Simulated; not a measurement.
## (ZnTe)1(MgSe)2 [001] superlattice, started as zinc blende: phonons and vibrational spectra

How does (ZnTe)1(MgSe)2 [001] superlattice, started as zinc blende vibrate, and is this structure a minimum?

Program: an electronic-structure code. Level of theory: DFT LDA, scalar-relativistic, plane waves, PAW. Results are calculated unless marked as measured.

The structure was built from a prototype and need not be the compound's stable phase.

## 1. The starting structure

The structure is orthorhombic, space group Imm2 (No. 44). The conventional cell has a = 4.214 Å, b = 4.214 Å, c = 17.880 Å, α = 90.00°, β = 90.00°, γ = 90.00°. Nearest to Mg lie 2 Te at 2.58 Å and 2 Se at 2.58 Å. Nearest to Mg lie 4 Se at 2.58 Å. Nearest to Se lie 4 Mg at 2.58 Å. Nearest to Se lie 2 Mg at 2.58 Å and 2 Zn at 2.58 Å. Te has 2 Mg at 2.58 Å and 2 Zn at 2.58 Å nearest. Nearest to Zn lie 2 Te at 2.58 Å and 2 Se at 2.58 Å. Farther neighbours and most contacts between anions are not listed.

Structure file:

```cif
data_structure
_symmetry_space_group_name_H-M 'Imm2'
_symmetry_Int_Tables_number 44
_cell_length_a 4.2144
_cell_length_b 4.2144
_cell_length_c 17.8800
_cell_angle_alpha 90.000
_cell_angle_beta 90.000
_cell_angle_gamma 90.000
_cell_volume 317.56
loop_
_atom_site_label
_atom_site_type_symbol
_atom_site_symmetry_multiplicity
_atom_site_Wyckoff_symbol
_atom_site_fract_x
_atom_site_fract_y
_atom_site_fract_z
_atom_site_occupancy
Mg1 Mg 2 b 0.50000 0.00000 0.16667 1
Mg2 Mg 2 b 0.00000 0.50000 0.33333 1
Se1 Se 2 a 0.00000 0.00000 0.25000 1
Se2 Se 2 a 0.50000 0.50000 0.41667 1
Te1 Te 2 a 0.50000 0.50000 0.08333 1
Zn1 Zn 2 b 0.00000 0.50000 0.00000 1
```

## 2. Rough relaxation

The start is far from rest, so a relaxation with loose tolerances brings it close first.

input.yaml reads:

```yaml
crystal:
  lattice:
    - [2.98, 2.98, 0.0]
    - [-2.98, 2.98, 0.0]
    - [2.98, 0.0, 8.94]
  atoms:
    - { symbol: Mg, position: [0.333333, 0.666667, 0.333333] }
    - { symbol: Mg, position: [0.666667, 0.333333, 0.666667] }
    - { symbol: Se, position: [0.75, 0.75, 0.5] }
    - { symbol: Se, position: [0.083333, 0.416667, 0.833333] }
    - { symbol: Te, position: [0.416667, 0.083333, 0.166667] }
    - { symbol: Zn, position: [0.0, 0.0, 0.0] }
kpoints:
  mp_grid: { grid: [6, 6, 6] }
hamiltonian:
  xc: lda
scf:
  occupations: { method: gaussian, width: 0.1 }
output:
  forces: true
  stress: true
  eigenvalues: true
relax:
  adjacent_minimum: "off"
  f_tol: 0.05
  max_steps: 80
  cell: { stress_tol: 0.5 }
```

On the command line:

```console
dft run input.yaml --threads 8 --pin off --max-ram 14336MiB --backend cpu --events-out ev --progress --plain --runs-dir out
```

Numbers of over 12 decimals in the logs are rounded to 6 here.

The program printed:

```text
[...]
- [2.981913, 2.981913, 0]
    - [-2.946692, 2.946692, 0]
    - [2.964302, 0.017611, 8.876062]
  atoms:
    - { symbol: Mg, position: [0.326150, 0.673850, 0.347699] }
    - { symbol: Mg, position: [0.662754, 0.337246, 0.674493] }
    - { symbol: Se, position: [0.745536, 0.754464, 0.508928] }
    - { symbol: Se, position: [0.082601, 0.417399, 0.834799] }
    - { symbol: Te, position: [0.424571, 0.075429, 0.150857] }
    - { symbol: Zn, position: [0.00838782, -0.00838782, -0.016776] }
[key lines of the parts left out:]
SCF converged after 4 iterations
Free energy (F): -24648.642419 eV
Fermi energy:    6.405590 eV
P = ⅓ Tr σ = 0.0005 GPa (0.005 kbar)
```

It took 20 s on 8 threads of Arm Neoverse V2, shared host; peak memory 0.79 GiB.

Step by step:

```tsv
step	energy less that of the first step (eV)	largest force component (eV/Å)	pressure (GPa)	volume (Å³)
1	0.0000	1.2885	-0.43	158.78
2	-0.2063	0.4347	-0.39	157.36
3	-0.2312	0.0610	-0.21	156.63
4	-0.2328	0.0163	0.00	155.98
5*	-0.2324	0.0162	0.00	155.98
```

Relaxation steps marked * repeat the geometry before them on a plane-wave basis chosen anew for their cell, so energy and pressure can jump there.

The run keeps the 4 symmetry operations that it works with, so distortions that break them were not tested.

```tsv
conventional cell, symmetrised	before	after	change
a (Å)	4.214	4.167	-1.1 %
b (Å)	4.214	4.217	+0.1 %
c (Å)	17.880	17.752	-0.7 %
volume (Å³/atom)	26.46	26.00	-1.8 %
```

The atoms that moved most (Å, as changes of fractional coordinates times the final cell):

```tsv
atom	dx	dy	dz	length
Zn6	0.000	0.000	-0.149	0.149
Te5	0.000	0.000	-0.140	0.140
Mg1	0.000	0.000	0.128	0.128
Se3	0.000	0.000	0.079	0.079
Mg2	0.000	0.000	0.069	0.069
Se4	0.000	0.000	0.013	0.013
```

Final coordinates:

```xyz
6
Lattice="2.9819 2.9819 0.0000 -2.9467 2.9467 0.0000 2.9643 0.0176 8.8761" Properties=species:S:1:pos:R:3 pbc="T T T"
Mg    0.0176    2.9643    3.0862
Mg    2.9819    2.9819    5.9868
Se    1.5086    4.4553    4.5173
Se    1.4910    1.4910    7.4097
Te    1.4910    1.4910    1.3390
Zn    0.0000    0.0000   -0.1489
```

This step gave:

| Property | Result |
| --- | --- |
| pressure | 5.44e-4 GPa |
| gap on the k-mesh | 1.480 eV |
| volume per atom | 26.00 Å³ |
| direct gap on mesh | 1.480 eV |

In this step the volume went from 26.46 to 26.00 Å³/atom.

## 3. Relaxation

Harmonic phonons are second derivatives at a point where the forces vanish, and they are wanted at zero stress, so atoms and cell are relaxed first.

input.yaml reads:

```yaml
crystal:
  lattice:
    - [2.9819130286, 2.9819130286, 0.0]
    - [-2.9466917517, 2.9466917517, 0.0]
    - [2.9643023901, 0.0176106384, 8.8760618549]
  atoms:
    - { symbol: Mg, position: [0.3261504139, 0.6738495861, 0.3476991722] }
    - { symbol: Mg, position: [0.662753593, 0.337246407, 0.6744928141] }
    - { symbol: Se, position: [0.7455361555, 0.7544638445, 0.5089276889] }
    - { symbol: Se, position: [0.082600674, 0.417399326, 0.8347986521] }
    - { symbol: Te, position: [0.4245713435, 0.0754286565, 0.1508573129] }
    - { symbol: Zn, position: [0.0083878201, -0.0083878201, -0.0167756403] }
kpoints:
  mp_grid: { grid: [6, 6, 6] }
hamiltonian:
  xc: lda
scf:
  occupations: { method: gaussian, width: 0.02 }
output:
  forces: true
  stress: true
  eigenvalues: true
relax:
  adjacent_minimum: "off"
  f_tol: 0.005
  max_steps: 80
  cell: { stress_tol: 0.05 }
```

The program printed:

```text
[...]
Crystal: 6 atoms, lattice volume = 155.984 Å³
Basis set: ecut = 420 eV, 3017 PW (Γ)
Bands: 48, of which v1, the nominal top of the filled ones, is band 40 counted from 1 (39 counted from 0)
Symmetry: 4 space group operations
[...]
k-points: 46 of 216 (time reversal used)
[...]
- [-2.942370, 2.942370, 1.9418760139381082e-19]
    - [2.960547, 0.018177, 8.898807]
  atoms:
    - { symbol: Mg, position: [0.326188, 0.673812, 0.347625] }
    - { symbol: Mg, position: [0.662756, 0.337244, 0.674489] }
    - { symbol: Se, position: [0.745499, 0.754501, 0.509003] }
    - { symbol: Se, position: [0.082480, 0.417520, 0.835040] }
    - { symbol: Te, position: [0.424614, 0.075386, 0.150771] }
    - { symbol: Zn, position: [0.0084638, -0.0084638, -0.016928] }
[key lines of the parts left out:]
SCF converged after 5 iterations
Free energy (F): -24648.642558 eV
Fermi energy:    6.409887 eV
P = ⅓ Tr σ = 0.0000 GPa (0.000 kbar)
```

It took 15 s on 8 threads; peak memory 0.78 GiB.

Relaxation path:

```tsv
step	energy less that of the first step (eV)	largest force component (eV/Å)	pressure (GPa)	volume (Å³)
1	0.0000	0.0162	0.00	155.98
2	-0.0001	0.0108	-0.01	156.02
3	-0.0001	0.0021	0.00	155.99
4*	-0.0001	0.0021	0.00	155.99
```

Relaxation steps marked * repeat the geometry before them on a plane-wave basis chosen anew for their cell, so energy and pressure can jump there.

The run keeps the 4 symmetry operations that it works with, so distortions that break them were not tested.

```tsv
conventional cell, symmetrised	before	after	change
a (Å)	4.167	4.161	-0.1 %
b (Å)	4.217	4.213	-0.1 %
c (Å)	17.752	17.798	+0.3 %
volume (Å³/atom)	26.00	26.00	+0.0 %
```

The relaxed structure:

```cif
data_structure
_symmetry_space_group_name_H-M 'P 1'
_symmetry_Int_Tables_number 1
_cell_length_a 4.2126
_cell_length_b 4.1611
_cell_length_c 9.3784
_cell_angle_alpha 102.818
_cell_angle_beta 77.021
_cell_angle_gamma 90.000
_cell_volume 155.99
loop_
_atom_site_label
_atom_site_type_symbol
_atom_site_fract_x
_atom_site_fract_y
_atom_site_fract_z
_atom_site_occupancy
Mg1 Mg 0.32619 0.67381 0.34762 1
Mg2 Mg 0.66276 0.33724 0.67449 1
Se3 Se 0.74550 0.75450 0.50900 1
Se4 Se 0.08248 0.41752 0.83504 1
Te5 Te 0.42461 0.07539 0.15077 1
Zn6 Zn 0.00846 0.99154 0.98307 1
```

This step gave:

```yaml
pressure: 1.88e-5 GPa
gap_on_the_k_mesh: 1.469 eV
direct_gap_on_mesh: 1.469 eV
```

In this step the volume went from 26.00 to 26.00 Å³/atom.

## 4. Relaxing to small forces for the phonons

Phonons need a cell at rest on their own settings, so the relaxation is repeated with tight tolerances on forces and stress on the k mesh and occupations of the first response run.

input.yaml reads:

```yaml
crystal:
  lattice:
    - [2.9787235792, 2.9787235792, 0.0]
    - [-2.9423698852, 2.9423698852, 0.0]
    - [2.9605467322, 0.018176847, 8.8988074197]
  atoms:
    - { symbol: Mg, position: [0.3261877101, 0.6738122899, 0.3476245798] }
    - { symbol: Mg, position: [0.6627556787, 0.3372443213, 0.6744886426] }
    - { symbol: Se, position: [0.745498615, 0.754501385, 0.5090027699] }
    - { symbol: Se, position: [0.0824797713, 0.4175202287, 0.8350404574] }
    - { symbol: Te, position: [0.4246144238, 0.0753855762, 0.1507711524] }
    - { symbol: Zn, position: [0.0084638011, -0.0084638011, -0.0169276023] }
kpoints:
  mp_grid: { grid: [8, 8, 8] }
hamiltonian:
  xc: lda
scf:
  occupations: { method: fixed }
output:
  forces: true
  stress: true
  eigenvalues: true
  write_density: true
  write_potential: true
  elf: true
  volumetric_format: npy
relax:
  adjacent_minimum: "off"
  f_tol: 0.001
  max_steps: 60
  cell: { stress_tol: 0.01 }
```

The program printed:

```text
[...]
Crystal: 6 atoms, lattice volume = 155.987 Å³
Basis set: ecut = 420 eV, 3017 PW (Γ)
Bands: 48, of which v1, the nominal top of the filled ones, is band 40 counted from 1 (39 counted from 0)
Symmetry: 4 space group operations
[...]
k-points: 95 of 512 (time reversal used)
[...]
- [2.977191, 2.977191, 0]
    - [-2.940838, 2.940838, 0]
    - [2.959015, 0.018176, 8.906222]
  atoms:
    - { symbol: Mg, position: [0.326186, 0.673814, 0.347629] }
    - { symbol: Mg, position: [0.662768, 0.337232, 0.674464] }
    - { symbol: Se, position: [0.745501, 0.754499, 0.508997] }
    - { symbol: Se, position: [0.082489, 0.417511, 0.835023] }
    - { symbol: Te, position: [0.424605, 0.075395, 0.150790] }
    - { symbol: Zn, position: [0.00845129, -0.00845129, -0.016903] }
[key lines of the parts left out:]
SCF converged after 6 iterations
Free energy (F): -24648.646457 eV
Fermi energy:    5.679307 eV
P = ⅓ Tr σ = 0.0039 GPa (0.039 kbar)
```

Elapsed: 34 s, on 8 threads; peak memory 0.98 GiB; 4.5 min of CPU time.

Little changed from the start: no atom moved by 0.005 Å and no cell edge by 0.1 %.

This step gave:

- pressure: 0.003915 GPa
- gap on the k-mesh: 1.468 eV
- volume per atom: 25.99 Å³
- direct gap on mesh: 1.468 eV

Valence density in the ac plane of the conventional cell at fractional y = 0.000, with atoms of Mg and Se and Te and Zn within 0.2 Å of it. It is the smooth field of the valence electrons, not physical close to the nuclei.

Ten steps, logarithmic in the rise over the least value, from '0' (0 e/Å³) to '9' (24 e/Å³), each cell a mean:
```
22110000000122
97421000001358
86321111112357
11111589731111
00000367510000
00000000000000
00000000000000
00000000000000
21100000000112
76421000001357
87421111112357
22212478632222
00012589731000
00000111110000
00000000000000
00000000000000
32110000000123
97421000011369
76321112111247
11111589731111
00000366410000
00000000000000
00000000000000
00000000000000
```
Columns run along a (4.2 Å), rows up along c (17.8 Å), edges of the conventional cell, whose origin can differ from the input's. Atoms in or near the plane, at fractional coordinates: Mg at (0.50, 0.17), Mg at (0.50, 0.84), Se at (0.00, 0.25), Se at (0.00, 0.92), Te at (0.00, 0.58), Zn at (0.50, 0.49).

Electrostatic potential energy in the ac plane of the conventional cell at fractional y = 0.000, with atoms of Mg and Se and Te and Zn within 0.2 Å of it. With pseudopotentials it is smooth inside the atoms' cores, unlike the true potential.

Ten even steps from '0' (-36 eV) to '9' (11 eV), each cell a mean:
```
77899999999987
76579999998656
65578876788656
88886200047888
99987422368999
99999988899999
99999999999999
99999999999999
77899999999987
98568999998578
99668888887579
67786311257876
99986200147999
99999877789999
99999999999999
99999999999999
67899999999876
76579999998556
65578766788655
88886200047898
99987532368999
99999998999999
99999999999999
99999999999999
```
Columns run along a (4.2 Å; values clipped at the 3rd and 97th percentile), rows up along c (17.8 Å), edges of the conventional cell, whose origin can differ from the input's. Atoms in or near the plane, at fractional coordinates: Mg at (0.50, 0.17), Mg at (0.50, 0.84), Se at (0.00, 0.25), Se at (0.00, 0.92), Te at (0.00, 0.58), Zn at (0.50, 0.49).

ELF in the ac plane of the conventional cell at fractional y = 0.000, with atoms of Mg and Se and Te and Zn within 0.2 Å of it. It is the smooth field of the valence electrons, not physical close to the nuclei.

Ten even steps from '_' (0.01) to '@' (0.84), each cell a mean:
```
%%%%##++--..______::==**##%%
==**%%@@%%++..__--**%%@@%%++
**%%@@@@##--....::++@@@@@@##
%%%%%%++..--==--==::::##%%%%
::::..____::----::..__..::::
____________________________
____________________________
====::..______________..--==
######**--..______::++**####
..::==****==....::++**++--..
__::==****==::::--++##++--..
******++--..______::==******
----::::::..______..::::----
______................______
____________________________
++==--..______________::--==
@@%%%%**==..______::++##%%@@
--**%%@@%%++....--**%%@@##==
**%%@@@@##--....::==%%@@@@##
%%%%##==..--==--==::::**%%%%
......____..::--::..__......
________..............______
____________....____________
::::..__________________..::
```
Columns run along a (4.2 Å), rows up along c (17.8 Å), edges of the conventional cell, whose origin can differ from the input's. Atoms in or near the plane, at fractional coordinates: Mg at (0.50, 0.17), Mg at (0.50, 0.84), Se at (0.00, 0.25), Se at (0.00, 0.92), Te at (0.00, 0.58), Zn at (0.50, 0.49).

The largest force component left is 0.82 meV/Å and the pressure is 0.004 GPa, within the tolerances set. The cell now holds 25.99 Å³/atom.

[end of part 1 of 2]

[Logs are printed without paths, hosts, clocks, repeated set-up lines and the standing remarks that a program may print on its own settings, such as how far it seeks lower states.]

[Hosts, paths, dates, database ids (printed as entryN), source tags and the programs' standing remarks are cut or masked in the printed files.]
